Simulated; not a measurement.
Output of an unnamed-code run (abridged):

```
WARN dft: RAYON_NUM_THREADS=1 ignored (pool sized by the plan → 1); use --threads N
Pseudopotentials: kind: paw
Pseudopotential: Sr, paw, valence charge 10
Pseudopotential: H, paw, valence charge 1
Pseudopotential: Rh, paw, valence charge 17
Crystal: 8 atoms, lattice volume = 112.122 Å³
Basis set: ecut = 420 eV, 2173 PW (Γ), exchange–correlation on 80×80×80 points (8 copies of the dense FFT grid, shifted against one another)
Bands: 29, of which v1, the nominal top of the filled ones, is band 21 counted from 1 (20 counted from 0)
Symmetry: 8 space group operations
Space group: I4mm (ITA 107), of the structure as read, at distance tolerance 4.8e-5 Å
k-points: 40 of 343 (time reversal used)
PAW frozen core: Sr, regenerated for the run's functional, and the local potential with it
PAW frozen core: Rh, regenerated for the run's functional, and the local potential with it
Initial density: superposition of atomic densities (neutral atoms: chi_scale 0, normalization atom), corrected by the library's trained network
Initial wavefunctions: pseudopotential atomic-orbital guess
Eigensolver: davidson
Functional: x = pbesol(κ = 0.804, μ = 0.12345679012345678), c = pbesol(β = 0.046)
SCF iter   1: F=—  HF=-13406.192603 eV  |F-HF|=—  |Δ(HF+E_count)|=         —  Δρ=8.29e-3  dr2=1.05e-1  ethr=1.77e-3  ⟨swp⟩=5.1  Hψ=4953  notcnv=0  defer=193
all-band conjugate gradients solve this SCF's bands
preconditioner: auto → Resta (q_TF=auto, 2.316 Å⁻¹)
SCF iter   2: F=—  HF=-13406.173480 eV  |F-HF|=—  |Δ(HF+E_count)|=   1.91e-2  Δρ=4.55e-3  dr2=3.35e-2  ethr=2.51e-4  ⟨swp⟩=2.0  Hψ=1719  notcnv=0  defer=239
SCF iter   3: F=—  HF=-13406.168636 eV  |F-HF|=—  |Δ(HF+E_count)|=   4.84e-3  Δρ=2.95e-3  dr2=1.60e-2  ethr=7.98e-5  ⟨swp⟩=2.0  Hψ=1480  notcnv=0  defer=240
SCF iter   4: F=—  HF=-13406.165875 eV  |F-HF|=—  |Δ(HF+E_count)|=   2.76e-3  Δρ=6.49e-4  dr2=6.43e-4  ethr=3.81e-5  ⟨swp⟩=2.0  Hψ=1369  notcnv=0  defer=240
SCF iter   5: F=—  HF=-13406.165893 eV  |F-HF|=—  |Δ(HF+E_count)|=   1.79e-5  Δρ=2.68e-4  dr2=1.45e-4  ethr=1.53e-6  ⟨swp⟩=2.0  Hψ=1469  notcnv=0  defer=240
SCF iter   6: F=—  HF=-13406.165890 eV  |F-HF|=—  |Δ(HF+E_count)|=   3.55e-6  Δρ=6.78e-5  dr2=8.62e-6  ethr=3.46e-7  ⟨swp⟩=2.0  Hψ=1155  notcnv=0  defer=166
SCF iter   7: F=—  HF=-13406.165888 eV  |F-HF|=—  |Δ(HF+E_count)|=   1.84e-6  Δρ=1.35e-5  dr2=3.37e-7  ethr=2.05e-8  ⟨swp⟩=2.6  Hψ=1586  notcnv=0  defer=142
SCF iter   8: F=-13406.165888 eV  HF=-13406.165888 eV  |F-HF|=3.87e-10  |Δ(HF+E_count)|=   1.19e-7  Δρ=2.19e-6  dr2=9.20e-9  ethr=2.38e-10  ⟨swp⟩=14.9  Hψ=7942  notcnv=0
SCF 1 converged in 8 iterations: F = -13406.165888 eV  dr2 = 9.20e-9
SCF converged after 8 iterations
Free energy (F): -13406.165888 eV
Harris-Foulkes:  -13406.165888 eV  (|F-HF|=3.87e-10)
Internal energy: -13406.165888 eV  (E = F + TS)
E sigma→0 (E₀):  -13406.165888 eV
Fermi energy:    7.441789 eV
--- Per-component energies (eV) ---
  E_band       = -525.072992
  E_kinetic    = 1129.443924
  E_local      = -4501.358855  (includes V_loc(G=0)·N_el)
  E_nonlocal   = 767.679419
  E_hartree    = 1547.901828
  E_xc         = -608.644779
  E_vxc        = -659.273130  (∫ρ·V_xc dr)
  E_paw        = -8814.646366  (= ΣΔE_a)
  E_vpaw       = -357.358772  (= ΣTr[D̂ρ^β])
  E_aug_tail   = -0.004642  (compensation charges beyond the density's cutoff)
  E_ewald      = -2927.081312
  E_core_change = 0.544895  (= ΣΔE_core)
  E_smearing   = -0.000000  (= −TS)
  E_closure    = 0.000000  (closes the sum)
  Σ components = -13406.165888   (vs F -13406.165888, Δ=0.00e0)
--- Forces (eV/Å), atoms counted from 1 ---
  atom   1  Sr     0.00000000     0.00000000    -0.00481726
  atom   2  Sr    -0.00000000    -0.00000000    -0.00481726
  atom   3  H     -0.04255299     0.04255299    -0.00839525
  atom   4  H     -0.04255299    -0.04255299    -0.00839525
  atom   5  H      0.04255299    -0.04255299    -0.00839525
  atom   6  H      0.04255299     0.04255299    -0.00839525
  atom   7  H     -0.00000000    -0.00000000    -0.35784399
  atom   8  Rh    -0.00000000     0.00000000     0.40110536
  max |Σ_I F_I| component: 4.59e-5 eV/Å
--- Stress (GPa, compression-positive) ---
       -2.339344      -0.000000       0.000000
       -0.000000      -2.339344       0.000000
        0.000000       0.000000      -3.086380
  P = ⅓ Tr σ = -2.5884 GPa (-25.884 kbar)
  The stress holds the Pulay correction. Without it, at fixed plane waves, as pw.x and ABINIT print it: P = -2.6786 GPa
--- Band table (eV; the first three rows and the last of 40) ---
  k-point 0: bands = ["-70.6543", "-38.7539", "-38.7539", "-38.2609", "-27.6627", "-27.5986", "-9.8276", "-9.8276", "-9.8146", "-9.6142", "-9.5502", "-9.5502", "0.2980", "1.9570", "3.0465", "3.8588", "3.8588", "5.2193", "5.5955", "5.5955", "6.9422", [...]
  k-point 1: bands = ["-70.6543", "-38.7540", "-38.7539", "-38.2609", "-27.6580", "-27.6029", "-9.8371", "-9.8256", "-9.7665", "-9.6293", "-9.6082", "-9.5444", "0.5079", "1.9144", "3.0493", "3.8314", "3.9602", "5.2172", "5.5413", "5.5845", "7.0822", [...]
  k-point 2: bands = ["-70.6543", "-38.7540", "-38.7540", "-38.2609", "-27.6475", "-27.6125", "-9.8585", "-9.8501", "-9.8005", "-9.6264", "-9.5945", "-9.5310", "1.0417", "1.7891", "3.0796", "3.7716", "4.1939", "5.2097", "5.3991", "5.5604", "7.3645", [...]
  k-point 39: bands = ["-70.6543", "-38.7540", "-38.7540", "-38.2610", "-27.6417", "-27.6174", "-9.9519", "-9.8641", "-9.8599", "-9.5484", "-9.5435", "-9.5418", "1.5761", "2.1295", "2.7620", "4.2273", "4.5450", "4.9520", "5.4880", "5.5548", [...]
```

The structure:

```
CELL_PARAMETERS angstrom
     -2.68171     2.68171     3.89768
      2.68171    -2.68171     3.89768
      2.68171     2.68171    -3.89768
ATOMIC_POSITIONS crystal
  Sr 0.74937 0.24937 0.50000
  Sr 0.24937 0.74937 0.50000
  H  0.77278 0.21576 0.00000
  H  0.21576 0.21576 0.44298
  H  0.21576 0.77278 0.00000
  H  0.77278 0.77278 0.55702
  H  0.24591 0.24591 0.00000
  Rh 0.00769 0.00769 0.00000
```

Task: Write an input that gives this output.

Result: Other spellings and defaults could give the same log, and not every line can be read from it. The input that was run (DFT, PBEsol, plane waves, default PAW files made with PBE):

Input for the unnamed code:
```yaml
# Sr2H5Rh
crystal:
  lattice:
    - [-2.681707, 2.681707, 3.897681]
    - [2.681707, -2.681707, 3.897681]
    - [2.681707, 2.681707, -3.897681]
  atoms:
    - { symbol: Sr, position: [0.749370, 0.249370, 0.500000] }
    - { symbol: Sr, position: [0.249370, 0.749370, 0.500000] }
    - { symbol: H, position: [0.772780, 0.215760, 0.000000] }
    - { symbol: H, position: [0.215760, 0.215760, 0.442980] }
    - { symbol: H, position: [0.215760, 0.772780, 0.000000] }
    - { symbol: H, position: [0.772780, 0.772780, 0.557020] }
    - { symbol: H, position: [0.245914, 0.245914, 0.000000] }
    - { symbol: Rh, position: [0.007690, 0.007690, 0.000000] }
basis:
  ecutwfc: 420.0 eV
kpoints:
  mp_grid: { grid: [7, 7, 7] }
hamiltonian:
  xc: pbesol
  pseudopotentials: { kind: paw }
scf:
  occupations: { method: fixed }
output:
  forces: true
  eigenvalues: true
  stress: true
```

The starting cell comes from a database of computed structures (which also holds hypothetical and non-ambient phases and stackings), without a prior relaxation at this level. Its lattice was rescaled by up to half a per cent. One atom was moved a little off its site on purpose. The unnamed code's pressure includes its estimate of the finite-basis (Pulay) stress. Another mesh or the band path of this cell gives a smaller gap, so this value is not converged in the mesh.

The unnamed code is an electronic-structure program.
